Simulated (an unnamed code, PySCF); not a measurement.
Approach curve of the dimer H4Si2 ··· H3N (SMILES [SiH2]=[SiH2] and N). Monomers: optimised at B3LYP-D3(BJ) (def2-TZVP), held rigid. Orientation: lowest of the rigid-body minima from ten starts at GFN2-xTB. Only R, the distance of the centres of mass, is varied, so the lowest point isn't the relaxed dimer.

- RKS-B3LYP/LANL2DZ = PySCF with restricted B3LYP/LANL2DZ, with its core potentials past Ne, no counterpoise correction
- RHF/aug-cc-pVDZ, counterpoise-corrected (unnamed code)
- CCSD(T)/aug-cc-pVDZ = CCSD(T) on RHF/aug-cc-pVDZ, frozen core, counterpoise-corrected (unnamed code)

Interaction energies in kcal/mol:

```tsv
R / Å	RKS-B3LYP/LANL2DZ	RHF/aug-cc-pVDZ
3.13	6.45	10.87
3.39	2.86	5.95
3.55	1.60	4.06
3.77	0.59	2.37
3.95	0.14	1.50
4.22	-0.18	0.73
4.59	-0.27	0.23
5.07	-0.21	0.00
5.78	-0.11	-0.07
6.77	-0.07	-0.05
8.05	-0.04	-0.03
```

Predict the corresponding CCSD(T)/aug-cc-pVDZ column.

3.13: 6.12; 3.39: 2.62; 3.55: 1.39; 3.77: 0.39; 3.95: -0.04; 4.22: -0.34; 4.59: -0.41; 5.07: -0.33; 5.78: -0.19; 6.77: -0.09; 8.05: -0.04 (kcal/mol).
